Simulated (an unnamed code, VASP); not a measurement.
# LaBi2ClO4: VASP beside the unnamed code, part 3 of 3

Wanted: the spread between two codes on one cell, functional and k mesh.

VASP 6.6.1 and the unnamed code.

So far. Step 2 (VASP: band structure, PBE): The run ends at a pressure of 1.87 GPa, with forces up to 0.53 eV/Å. Step 7 (VASP: band structure, r2SCAN): The run ends at a pressure of -0.55 GPa, with forces up to 0.22 eV/Å.

### 11. The unnamed code: band structure, r2SCAN, spin-orbit coupling

Level of this step: the unnamed code beside VASP: Kohn-Sham DFT, plane waves, r2SCAN, spin-orbit coupling (unnamed code).

The same cell, functional, mesh and smearing now go to the unnamed code, which takes its cutoff from its data sets.

File input.yaml:

```yaml
crystal:
  lattice:
    - [3.9863, 0.0, 0.0]
    - [0.0, 3.9863, 0.0]
    - [0.0, 0.0, 9.1063]
  atoms:
    - { symbol: Bi, position: [0.5, 0.5, 0.721214463] }
    - { symbol: Bi, position: [0.5, 0.5, 0.278785537] }
    - { symbol: La, position: [0.0, 0.0, 0.0] }
    - { symbol: Cl, position: [0.0, 0.0, 0.5] }
    - { symbol: O, position: [0.5, 0.0, 0.8370285475] }
    - { symbol: O, position: [0.5, 0.0, 0.1629714525] }
    - { symbol: O, position: [0.0, 0.5, 0.8370285475] }
    - { symbol: O, position: [0.0, 0.5, 0.1629714525] }
hamiltonian:
  xc: r2scan
  pseudopotentials: { kind: paw_fr }
magnetization:
  noncollinear: true
  spin_orbit: true
kpoints:
  mp_grid: { grid: [4, 4, 2] }
  band_path:
    path:
      - [0.0, 0.0, 0.0]
      - [0.0, 0.14286, 0.0]
      - [0.0, 0.28571, 0.0]
      - [0.0, 0.5, 0.0]
      - [0.07143, 0.5, 0.0]
      - [0.28571, 0.5, 0.0]
      - [0.42857, 0.5, 0.0]
      - [0.42857, 0.42857, 0.0]
      - [0.28571, 0.28571, 0.0]
      - [0.07143, 0.07143, 0.0]
      - [0.0, 0.0, 0.0]
      - [0.0, 0.0, 0.14286]
      - [0.0, 0.0, 0.35714]
      - [0.0, 0.0, 0.5]
      - [0.0, 0.14286, 0.5]
      - [0.0, 0.28571, 0.5]
      - [0.0, 0.5, 0.5]
      - [0.07143, 0.5, 0.5]
      - [0.28571, 0.5, 0.5]
      - [0.42857, 0.5, 0.5]
      - [0.5, 0.5, 0.5]
      - [0.28571, 0.28571, 0.5]
      - [0.14286, 0.14286, 0.5]
      - [0.0, 0.5, 0.0]
      - [0.0, 0.5, 0.14286]
      - [0.0, 0.5, 0.35714]
      - [0.0, 0.5, 0.5]
      - [0.5, 0.5, 0.14286]
      - [0.5, 0.5, 0.28571]
      - [0.5, 0.5, 0.5]
    npoints: 1
scf:
  occupations: { method: gaussian, width: 0.03 }
  n_extra_bands: 20
output:
  forces: true
  stress: true
  eigenvalues: true
```

The run is started by

```bash
> dft run input.yaml --threads 4 --pin off --max-ram 9216MiB --backend cpu --events-out ev --progress --plain --runs-dir out
```

Numbers of over 12 decimals in the logs are rounded to 6 here.

Log:

```text
[...]
non-collinear run that drives no moment, with spin-orbit: no starting moment large enough to seed its density (crystal.atoms[].spin), no starting occupations that ask for one, no magnetisation constraint and no magnetic field, so the semilocal B_xc is pinned to zero
Crystal: 8 atoms, lattice volume = 144.704 Å³
[...]
k-point 1: bands = [... 68 lower, 7.2847, 7.2847, 7.2970, 7.2970, 9.6287, 9.6287, 10.8881, 10.8881, ... 16 higher]
  k-point 2: bands = [... 68 lower, 7.2556, 7.2556, 7.6570, 7.6570, 10.5685, 10.5685, 11.7661, 11.7661, ... 16 higher]
  k-point 11: bands = [... 68 lower, 7.1461, 7.1461, 7.3920, 7.3920, 11.8047, 11.8047, 12.3319, 12.3319, ... 16 higher]
[key lines of the parts left out:]
SCF converged after 9 iterations
Magnetization: |M| = 0.0000 μB,  M = (+0.0000, +0.0000, +0.0000) μB
Free energy (F): -34368.930311 eV
Fermi energy:    8.565310 eV
P = ⅓ Tr σ = -0.0926 GPa (-0.926 kbar)
```

Wall time 36 s (4 threads of Intel Xeon at 2.60GHz (Ice Lake), shared host); peak memory 1.9 GiB; 2.3 min of CPU time.

### 12. Side by side

What differs besides the data sets and the points named for the pairs above, as far as they apply: spin-orbit coupling enters by fully relativistic files in the unnamed code and inside the spheres in VASP. Total energies have different zeros and are not compared.

The two programs side by side:

| quantity | unnamed code | VASP | difference |
| --- | --- | --- | --- |
| pressure (GPa) | -0.09 | -0.35 | +0.26 |
| gap over the path points (eV) | 1.428 | 1.462 | -0.033 |

Forces (eV/Å; atoms numbered as in POSCAR):

| atom | unnamed code x, y, z | VASP x, y, z |
| --- | --- | --- |
| Bi1 | 0.000, 0.000, -0.274 | 0.000, 0.000, -0.342 |
| Bi2 | 0.000, 0.000, 0.274 | 0.000, 0.000, 0.342 |
| La3 | 0.000, 0.000, 0.000 | 0.000, 0.000, 0.000 |
| Cl4 | 0.000, 0.000, 0.000 | 0.000, 0.000, 0.000 |
| O5 | 0.000, 0.000, -0.109 | 0.000, 0.000, -0.059 |
| O6 | 0.000, 0.000, 0.109 | 0.000, 0.000, 0.059 |
| O7 | 0.000, 0.000, -0.109 | 0.000, 0.000, -0.059 |
| O8 | 0.000, 0.000, 0.109 | 0.000, 0.000, 0.059 |

Levels at points of the path, from each program's valence-band top (eV; 8 filled, then empty):

```
k (reciprocal lattice)                                                                        unnamed                                                                           VASP
     0.000 0.000 0.000  -1.07 -1.07 -0.65 -0.65 -0.54 -0.54 -0.41 -0.41 1.43 1.43 3.46 3.46 5.70 5.70  -1.05 -1.05 -0.62 -0.62 -0.52 -0.52 -0.40 -0.40 1.46 1.46 3.57 3.57 5.79 5.79
     0.000 0.143 0.000  -0.99 -0.99 -0.72 -0.72 -0.61 -0.61 -0.29 -0.29 1.98 1.98 3.56 3.56 5.53 5.53  -0.98 -0.98 -0.69 -0.69 -0.59 -0.59 -0.28 -0.28 2.04 2.04 3.66 3.66 5.59 5.59
     0.000 0.286 0.000  -0.94 -0.94 -0.78 -0.78 -0.54 -0.54 -0.19 -0.19 2.96 2.96 4.04 4.04 4.98 4.98  -0.93 -0.93 -0.76 -0.76 -0.54 -0.54 -0.17 -0.17 3.06 3.06 4.13 4.13 4.97 4.97
     0.000 0.500 0.000  -0.85 -0.85 -0.70 -0.70 -0.30 -0.30 -0.22 -0.22 3.58 3.58 4.31 4.31 5.37 5.37  -0.85 -0.85 -0.68 -0.68 -0.28 -0.28 -0.23 -0.23 3.67 3.67 4.41 4.41 5.40 5.40
     0.071 0.500 0.000  -0.86 -0.86 -0.70 -0.70 -0.37 -0.37 -0.29 -0.29 3.63 3.63 4.29 4.29 5.36 5.36  -0.84 -0.84 -0.68 -0.68 -0.35 -0.35 -0.29 -0.29 3.73 3.73 4.38 4.38 5.40 5.40
     0.286 0.500 0.000  -1.15 -1.15 -0.96 -0.96 -0.75 -0.75 -0.58 -0.58 3.91 3.91 4.39 4.39 5.14 5.14  -1.13 -1.13 -0.95 -0.95 -0.73 -0.73 -0.55 -0.55 4.04 4.04 4.50 4.50 5.16 5.16
     0.429 0.500 0.000  -0.89 -0.89 -0.82 -0.82 -0.67 -0.67 -0.52 -0.52 3.76 3.76 4.62 4.62 4.84 4.84  -0.87 -0.87 -0.79 -0.79 -0.64 -0.64 -0.49 -0.49 3.88 3.88 4.74 4.74 4.86 4.86
     0.429 0.429 0.000  -0.94 -0.94 -0.91 -0.91 -0.63 -0.63 -0.55 -0.55 3.79 3.79 4.53 4.53 4.91 4.91  -0.91 -0.91 -0.88 -0.88 -0.60 -0.60 -0.52 -0.52 3.91 3.91 4.64 4.64 4.92 4.92
     0.286 0.286 0.000  -0.84 -0.84 -0.78 -0.78 -0.59 -0.59 -0.43 -0.43 3.16 3.16 4.56 4.56 5.08 5.08  -0.85 -0.85 -0.75 -0.75 -0.57 -0.57 -0.41 -0.41 3.27 3.27 4.66 4.66 5.12 5.12
     0.071 0.071 0.000  -1.05 -1.05 -0.70 -0.70 -0.56 -0.56 -0.35 -0.35 1.73 1.73 3.50 3.50 5.64 5.64  -1.02 -1.02 -0.68 -0.68 -0.53 -0.53 -0.34 -0.34 1.77 1.77 3.61 3.61 5.73 5.73
```

The forces differ by 28 meV/Å r.m.s., which is 27.9 % of the r.m.s. force of 0.10 eV/Å (both taken over all components). Among the levels compared (up to four filled and three empty ones at each point), filled levels agree within 34 meV and empty ones within 143 meV. The unnamed code's pressure holds a Pulay correction of 0.06 GPa; VASP's holds none.

### 13. Further runs

The difference is large enough to ask for its cause, so further runs change the set-up of one program at a time, as the table lists.

```csv
run,r.m.s. force difference (meV/Å)
as above,28
"cores kept as stored, as VASP does",27
The unnamed code's larger PAW set (cutoff 900 eV),29
norm-conserving potentials (cutoff 1250 eV),28
```

Wall times of the further runs, in the table's order: the unnamed code 35 s, the unnamed code 1.8 min and the unnamed code 2.3 min, on 4 threads of Intel Xeon at 2.60GHz (Ice Lake), shared host.

### 14. What came out

* r.m.s. force difference (band structure, PBE): 21 meV/Å
* r.m.s. force difference (band structure, r2SCAN): 45 meV/Å
* r.m.s. force difference (band structure, r2SCAN, spin-orbit coupling): 28 meV/Å

In words: The r.m.s. force difference is 45 meV/Å (band structure, r2SCAN), beyond the 12 meV/Å picked in this series as the mark of a large difference. For band structure, PBE: no further run halves the r.m.s. force difference; only the unnamed code's side was varied. For band structure, r2SCAN: no further run halves the r.m.s. force difference; only the unnamed code's side was varied, and the unnamed code's runs with other potentials lie closer to each other than to VASP, which for this quantity points to VASP's side; this was not tested here. For band structure, r2SCAN, spin-orbit coupling: no further run halves the r.m.s. force difference; only the unnamed code's side was varied, and the unnamed code's runs with other potentials lie closer to each other than to VASP, which for this quantity points to VASP's side; this was not tested here. 4 further runs on this material are not shown. How closely two codes agree says nothing of how well the functional describes the real material.

[Lines on the potential files, build, host, timing and source positions are cut from VASP's logs without a mark.]

[Logs are printed without paths, hosts, clocks, repeated set-up lines and the standing remarks that a program may print on its own settings, such as how far it seeks lower states.]

[Hosts, paths, dates, database ids (printed as entryN), source tags and the programs' standing remarks are cut or masked in the printed files.]
